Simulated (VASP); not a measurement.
# CrTe2 with PBEsol + D3(BJ) + U: from relaxation to properties, part 4 of 11

Aim: relax CrTe2, then compute properties on the relaxed cell. The start is a computed cell from the Materials Project.

VASP 6.6.1, plane waves and PAW; the level of theory is named at each step.

Still holding for the runs below: The k-mesh is coarse for a metal. A U on the itinerant d states of such a compound is hard to justify; it moves the bands at the Fermi level and favours large moments.

So far. Step 4 (Magnetic order: antiferromagnetic, q = (1/2, 1/2, 1/2)): The energy lies +29.3 meV an atom from the first pattern. The run ends antiferromagnetic with a largest moment of 3.35 μB, and the mesh shows no gap.

**5. Magnetic order: antiferromagnetic, q = (1/2, 1/2, 0)**

Level of this step: PBEsol with D3(BJ), DFT+U (Cr d 4 eV), spin-polarised from an antiferromagnetic start; plane waves and PAW (Cr_pv, Te) (VASP).

Next, a pattern with opposite moments, which needs a doubled cell; q is given in the reciprocal vectors of the primitive cell.

File INCAR:

```
SYSTEM = CrTe2
PREC = Accurate
ENCUT = 400
EDIFF = 1E-06
NELM = 100
ISMEAR = 0
SIGMA = 0.05
LREAL = .FALSE.
ALGO = Normal
GGA = PS
IVDW = 12
NBANDS = 33
ISPIN = 2
MAGMOM = 3 -3 0 0 0 0
LDAU = .TRUE.
LDAUTYPE = 2
LDAUL = 2 -1
LDAUU = 4 0
LDAUJ = 0 0
LDAUPRINT = 1
LASPH = .TRUE.
LMAXMIX = 4
LORBIT = 11
LWAVE = .FALSE.
LCHARG = .FALSE.
KPAR = 8
ISIF = 2
```

File POSCAR:

```
CrTe2
1.0
    7.7265191802      0.0000000000      0.0000000000
    1.9316297950      3.3456809465      0.0000000000
    0.0000000000      0.0000000000      6.1995532122
Cr Te
2 4
Direct
    0.0000000000      0.0000000000      0.5000000000
    0.5000000000      0.0000000000      0.5000000000
    0.8333333300      0.6666666700      0.2521245300
    0.3333333300      0.6666666700      0.2521245300
    0.1666666700      0.3333333300      0.7478754700
    0.6666666700      0.3333333300      0.7478754700
```

File KPOINTS:

```
Automatic mesh
0
Gamma
7 7 4
0 0 0
```

PAW data sets: Cr_pv and Te (PBE family, release 64).

Launch:

```bash
> mpirun -np 8 vasp_std
```

Output:

```text
[... set-up lines as in an earlier step ...]
 entering main loop
       N       E                     dE             d eps       ncg     rms          rms(c)
DAV:   1     0.324513875653E+03    0.32451E+03   -0.20342E+04  9272   0.108E+03
DAV:   2    -0.530514012977E+01   -0.32982E+03   -0.31392E+03  8720   0.292E+02
DAV:   3    -0.296776958673E+02   -0.24373E+02   -0.22972E+02 10001   0.764E+01
DAV:   4    -0.303790308808E+02   -0.70134E+00   -0.69693E+00  9562   0.127E+01
DAV:   5    -0.303978397818E+02   -0.18809E-01   -0.18803E-01 11199   0.220E+00    0.213E+01
DAV:   6    -0.406037149125E+02   -0.10206E+02   -0.64989E+01  9407   0.679E+01    0.381E+01
DAV:   7    -0.287587893402E+02    0.11845E+02   -0.40767E+01  9641   0.622E+01    0.115E+01
DAV:   8    -0.296501715730E+02   -0.89138E+00   -0.42202E+00  8880   0.939E+00    0.520E+00
DAV:   9    -0.298427023743E+02   -0.19253E+00   -0.41839E-01 10071   0.489E+00    0.271E+00
DAV:  10    -0.298764143684E+02   -0.33712E-01   -0.22504E-01 10056   0.362E+00    0.151E+00
DAV:  11    -0.298869836211E+02   -0.10569E-01   -0.28626E-02  9342   0.119E+00    0.117E+00
DAV:  12    -0.298935881729E+02   -0.66046E-02   -0.49984E-03  9802   0.475E-01    0.859E-01
DAV:  13    -0.298944019688E+02   -0.81380E-03   -0.51949E-03 10188   0.479E-01    0.457E-01
DAV:  14    -0.298942568581E+02    0.14511E-03   -0.19590E-03  9121   0.379E-01    0.241E-01
DAV:  15    -0.298942668509E+02   -0.99929E-05   -0.45085E-04  8964   0.100E-01    0.110E-01
DAV:  16    -0.298942689302E+02   -0.20792E-05   -0.30165E-05 10091   0.387E-02    0.474E-02
DAV:  17    -0.298942737796E+02   -0.48495E-05   -0.16133E-05  9909   0.287E-02    0.177E-02
DAV:  18    -0.298942741005E+02   -0.32082E-06   -0.29339E-06  8470   0.102E-02
   1 F= -.32641222E+02 E0= -.32639246E+02  d E =-.395196E-02  mag=     0.0000
```

The job ended after 85 s (8 MPI ranks of Intel Xeon Platinum 8259CL at 2.50GHz (Skylake/Cascade Lake), shared host; peak memory 3.9 GiB; 11 min of CPU time).

Parts of OUTCAR (step 5):

```text
   k-points           NKPTS =     60   k-points in BZ     NKDIM =     60   number of bands    NBANDS=     33

   ENCUT  =  400.0 eV  29.40 Ry    5.42 a.u.  12.60  6.30 10.11*2*pi/ulx,y,z

   NELECT =      48.0000    total number of electrons

atom =   1  type =  1  l = 2

 onsite density matrix

spin component  1

  0.7762 -0.0061 -0.0008 -0.1653 -0.0030
 -0.0061  0.6491  0.0014 -0.0006 -0.1724
 -0.0008  0.0014  0.8935 -0.0024  0.0004
 -0.1653 -0.0006 -0.0024  0.6498 -0.0061
 -0.0030 -0.1724  0.0004 -0.0061  0.7727

spin component  2

  0.0719  0.0017 -0.0019  0.0680 -0.0011
  0.0017  0.1276 -0.0002  0.0025  0.0699
 -0.0019 -0.0002  0.0233  0.0004  0.0011
  0.0680  0.0025  0.0004  0.1247  0.0017
 -0.0011  0.0699  0.0011  0.0017  0.0707

 occupancies and eigenvectors

  o =  0.0222  v =  0.0000  0.0000  0.0000  0.0000  0.0000 -0.3321 -0.1292 -0.8867  0.2238  0.1917      0.0000  0.0000  0.0000  0.0000  0.0000  0.0000  0.0000  0.0000  0.0000  0.0000
  o =  0.0228  v =  0.0000  0.0000  0.0000  0.0000  0.0000 -0.4160  0.4804 -0.0000  0.2773 -0.7206      0.0000  0.0000  0.0000  0.0000  0.0000  0.0000  0.0000  0.0000  0.0000  0.0000
  o =  0.0273  v =  0.0000  0.0000  0.0000  0.0000  0.0000  0.6304  0.2532 -0.4624 -0.4385 -0.3640      0.0000  0.0000  0.0000  0.0000  0.0000  0.0000  0.0000  0.0000  0.0000  0.0000
  o =  0.1696  v =  0.0000  0.0000  0.0000  0.0000  0.0000 -0.4923  0.4114  0.0060 -0.7125  0.2842      0.0000  0.0000  0.0000  0.0000  0.0000  0.0000  0.0000  0.0000  0.0000  0.0000
  o =  0.1763  v =  0.0000  0.0000  0.0000  0.0000  0.0000  0.2773  0.7206  0.0000  0.4160  0.4804      0.0000  0.0000  0.0000  0.0000  0.0000  0.0000  0.0000  0.0000  0.0000  0.0000
  o =  0.5236  v = -0.2898 -0.7057  0.0000 -0.4074 -0.5019  0.0000  0.0000  0.0000  0.0000  0.0000      0.0000  0.0000  0.0000  0.0000  0.0000  0.0000  0.0000  0.0000  0.0000  0.0000
  o =  0.5400  v =  0.4871 -0.4134  0.0080  0.7160 -0.2812  0.0000  0.0000  0.0000  0.0000  0.0000      0.0000  0.0000  0.0000  0.0000  0.0000  0.0000  0.0000  0.0000  0.0000  0.0000
  o =  0.8878  v =  0.7088  0.2777 -0.1478 -0.4809 -0.4092  0.0000  0.0000  0.0000  0.0000  0.0000      0.0000  0.0000  0.0000  0.0000  0.0000  0.0000  0.0000  0.0000  0.0000  0.0000
  o =  0.8937  v = -0.1020 -0.0448 -0.9890  0.0777  0.0589  0.0000  0.0000  0.0000  0.0000  0.0000      0.0000  0.0000  0.0000  0.0000  0.0000  0.0000  0.0000  0.0000  0.0000  0.0000
  o =  0.8962  v =  0.4074 -0.5019  0.0000 -0.2898  0.7057  0.0000  0.0000  0.0000  0.0000  0.0000      0.0000  0.0000  0.0000  0.0000  0.0000  0.0000  0.0000  0.0000  0.0000  0.0000

atom =   2  type =  1  l = 2

 onsite density matrix

spin component  1

spin component  2

 occupancies and eigenvectors

  o =  0.0222  v = -0.3321 -0.1292 -0.8867  0.2238  0.1917  0.0000  0.0000  0.0000  0.0000  0.0000      0.0000  0.0000  0.0000  0.0000  0.0000  0.0000  0.0000  0.0000  0.0000  0.0000
  o =  0.0228  v = -0.4160  0.4804 -0.0000  0.2773 -0.7206  0.0000  0.0000  0.0000  0.0000  0.0000      0.0000  0.0000  0.0000  0.0000  0.0000  0.0000  0.0000  0.0000  0.0000  0.0000
  o =  0.0273  v =  0.6304  0.2532 -0.4624 -0.4385 -0.3640  0.0000  0.0000  0.0000  0.0000  0.0000      0.0000  0.0000  0.0000  0.0000  0.0000  0.0000  0.0000  0.0000  0.0000  0.0000
  o =  0.1696  v = -0.4923  0.4114  0.0060 -0.7125  0.2842  0.0000  0.0000  0.0000  0.0000  0.0000      0.0000  0.0000  0.0000  0.0000  0.0000  0.0000  0.0000  0.0000  0.0000  0.0000
  o =  0.1763  v =  0.2773  0.7206  0.0000  0.4160  0.4804  0.0000  0.0000  0.0000  0.0000  0.0000      0.0000  0.0000  0.0000  0.0000  0.0000  0.0000  0.0000  0.0000  0.0000  0.0000
  o =  0.5236  v =  0.0000  0.0000  0.0000  0.0000  0.0000 -0.2898 -0.7057  0.0000 -0.4074 -0.5019      0.0000  0.0000  0.0000  0.0000  0.0000  0.0000  0.0000  0.0000  0.0000  0.0000
  o =  0.5400  v =  0.0000  0.0000  0.0000  0.0000  0.0000  0.4871 -0.4134  0.0080  0.7160 -0.2812      0.0000  0.0000  0.0000  0.0000  0.0000  0.0000  0.0000  0.0000  0.0000  0.0000
  o =  0.8878  v =  0.0000  0.0000  0.0000  0.0000  0.0000  0.7088  0.2777 -0.1478 -0.4809 -0.4092      0.0000  0.0000  0.0000  0.0000  0.0000  0.0000  0.0000  0.0000  0.0000  0.0000
  o =  0.8937  v =  0.0000  0.0000  0.0000  0.0000  0.0000 -0.1020 -0.0448 -0.9890  0.0777  0.0589      0.0000  0.0000  0.0000  0.0000  0.0000  0.0000  0.0000  0.0000  0.0000  0.0000
  o =  0.8962  v =  0.0000  0.0000  0.0000  0.0000  0.0000  0.4074 -0.5019  0.0000 -0.2898  0.7057      0.0000  0.0000  0.0000  0.0000  0.0000  0.0000  0.0000  0.0000  0.0000  0.0000

 E-fermi :   5.8480

 spin component 1
 k-point     1 :       0.0000    0.0000    0.0000
  band No.  band energies     occupation
    ...
     18       3.7146      1.00000
     19       4.2364      1.00000
     20       4.6373      1.00000
     21       4.8339      1.00000
     22       5.4245      1.00000
     23       6.9841      0.00000
     24       6.9869      0.00000
     25       7.3071      0.00000
     26       7.6410      0.00000
     27       7.9508      0.00000
    ...

 k-point     2 :       0.1429    0.0000    0.0000
  band No.  band energies     occupation
    ...
     18       3.8181      1.00000
     19       4.2863      1.00000
     20       4.6702      1.00000
     21       4.9297      1.00000
     22       5.4435      1.00000
     23       6.5057      0.00000
     24       6.7960      0.00000
     25       7.2411      0.00000
     26       7.6915      0.00000
     27       8.0877      0.00000
    ...

 Edisp (eV)   -2.74695

  Total      -2.70658    -2.39119    -2.75836     0.27314     0.18594    -0.32205
  in kB     -27.05846   -23.90536   -27.57612     2.73067     1.85886    -3.21962
  external pressure =      -26.18 kB  Pullay stress =        0.00 kB

 POSITION                                       TOTAL-FORCE (eV/Angst)
 -----------------------------------------------------------------------------------
      0.00000      0.00000      3.09978        -0.000000     -0.000000      0.000000
      3.86326      0.00000      3.09978        -0.000000     -0.000000      0.000000
      7.72652      2.23045      1.56306         0.014731     -0.008505     -0.430769
      3.86326      2.23045      1.56306         0.014731     -0.008505     -0.430769
      1.93163      1.11523      4.63649        -0.014731      0.008505      0.430769
      5.79489      1.11523      4.63649        -0.014731      0.008505      0.430769
 -----------------------------------------------------------------------------------
    total drift:                               -0.000000     -0.000000      0.000000

  FREE ENERGIE OF THE ION-ELECTRON SYSTEM (eV)
  ---------------------------------------------------
  free  energy   TOTEN  =       -32.6412216183 eV

  energy  without entropy=      -32.6372696583  energy(sigma->0) =      -32.63924564

 magnetization (x)
# of ion       s       p       d       tot
------------------------------------------
    1        0.028   0.034   3.312   3.374
    2       -0.028  -0.034  -3.312  -3.374
    3       -0.000  -0.060   0.003  -0.058
    4        0.000   0.060  -0.003   0.058
    5       -0.000  -0.060   0.003  -0.058
    6        0.000   0.060  -0.003   0.058
--------------------------------------------------
tot          0.000   0.000   0.000   0.000

[... 1 part as in an earlier step ...]

[... 14 further parts left out ...]
```

This step gave:

```yaml
irreducible_k_points: 60
free_energy_toten: -32.64 eV
energy_at_zero_smearing: -32.64 eV
fermi_energy: 5.848 eV
pressure: -2.618 GPa
```

Force by atom:

| atom | x (eV/Å) | y (eV/Å) | z (eV/Å) | size |
| --- | --- | --- | --- | --- |
| Cr1 | 0.000 | 0.000 | 0.000 | 0.000 |
| Cr2 | 0.000 | 0.000 | 0.000 | 0.000 |
| Te3 | 0.015 | -0.009 | -0.431 | 0.431 |
| Te4 | 0.015 | -0.009 | -0.431 | 0.431 |
| Te5 | -0.015 | 0.009 | 0.431 | 0.431 |
| Te6 | -0.015 | 0.009 | 0.431 | 0.431 |

The energy lies +25.4 meV an atom from the first pattern. The run ends antiferromagnetic with a largest moment of 3.37 μB, and the mesh shows no gap.

**6. The orders side by side**

This step: collinear orders at PBEsol, DFT+U (Cr d 4 eV); plane waves and PAW (VASP 6.6.1).

No new run; the numbers come from the runs before.

Patterns, by row:

| start | atoms | energy less that of the first (meV/atom) | largest site moment (μB) | end state |
| --- | --- | --- | --- | --- |
| ferromagnetic | 3 | 0 | 3.41 | ferromagnetic |
| antiferromagnetic, q = (0, 0, 1/2) | 6 | -8.8 | 3.46 | antiferromagnetic |
| antiferromagnetic, q = (1/2, 1/2, 1/2) | 6 | 29.3 | 3.35 | antiferromagnetic |
| antiferromagnetic, q = (1/2, 1/2, 0) | 6 | 25.4 | 3.37 | antiferromagnetic |

The session goes on in the lowest magnetic state found: antiferromagnetic, q = (0, 0, 1/2). The next one lies 8.8 meV an atom higher.

[end of part 4 of 11]

[Lines on the potential files, build, host, timing and source positions are cut from VASP's logs without a mark.]

[Logs are printed without paths, hosts, clocks, repeated set-up lines and the standing remarks that a program may print on its own settings, such as how far it seeks lower states.]

[Hosts, paths, dates, database ids (printed as entryN), source tags and the programs' standing remarks are cut or masked in the printed files.]

[A measured line is paired with the nearest computed mode of its activity, which favours agreement.]

[In band tables of VASP the shares of atoms and orbitals are scaled to a sum of 1 inside the atoms' spheres.]
